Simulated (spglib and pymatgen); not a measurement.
Er₂(Ga₃Rh)₃ structure problem

Space group Cmcm (No. 63); a = 12.892 Å, b = 7.482 Å, c = 9.447 Å, α = β = γ = 90.00°

```csv
atom,site,symmetry,x,y,z
Er,8g,..m,0.3357,0.3338,0.2500
Ga,4c,m2m,0.0000,0.1277,0.2500
Ga,16h,1,0.1666,0.1680,0.0782
Ga,8f,m..,0.0000,0.6658,0.0674
Ga,8g,..m,0.1044,0.4416,0.2500
Rh,8e,2..,0.3285,0.0000,0.0000
Rh,4a,2/m..,0.0000,0.0000,0.0000
```

List the strongest reflections for Cu Kα radiation (λ = 1.54184 Å).

Simulated powder pattern, Cu Kα, λ = 1.54184 Å (kinematic, ideal powder, no thermal factors, no anomalous dispersion; the 30 strongest lines at most, above 1 %, up to 2θ = 90°):

| 2θ (°) | d (Å) | I/Imax (%) | hkl |
|---|---|---|---|
| 25.70 | 3.467 | 12 | (311) |
| 29.17 | 3.061 | 13 | (221) |
| 30.48 | 2.933 | 11 | (022) |
| 30.56 | 2.926 | 23 | (312) |
| 33.66 | 2.662 | 11 | (402) |
| 36.70 | 2.449 | 8.1 | (130) |
| 37.33 | 2.409 | 49 | (023) |
| 37.39 | 2.405 | 100 | (313) |
| 38.06 | 2.364 | 19 | (421) |
| 38.10 | 2.362 | 27 | (004) |
| 41.54 | 2.174 | 14 | (132) |
| 41.69 | 2.166 | 13 | (512) |
| 41.88 | 2.157 | 84 | (330) |
| 42.05 | 2.149 | 41 | (600) |
| 45.47 | 1.995 | 11 | (314) |
| 46.27 | 1.962 | 7.7 | (332) |
| 47.09 | 1.930 | 11 | (423) |
| 52.62 | 1.739 | 6.6 | (042) |
| 52.82 | 1.733 | 14 | (622) |
| 57.29 | 1.608 | 7.9 | (043) |
| 57.47 | 1.604 | 16 | (623) |
| 57.90 | 1.593 | 14 | (334) |
| 58.03 | 1.589 | 6.7 | (604) |
| 64.18 | 1.451 | 6.9 | (026) |
| 64.22 | 1.450 | 14 | (316) |
| 73.44 | 1.289 | 16 | (353) |
| 73.56 | 1.288 | 16 | (643) |
| 73.76 | 1.285 | 16 | (913) |
| 76.72 | 1.242 | 11 | (930) |
| 79.74 | 1.203 | 13 | (626) |

The structure is the DFT-relaxed one (GGA, GGA+U or r2SCAN) of Materials Project entry mp-1213067. Analysis: spglib and pymatgen, 0.01 Å.
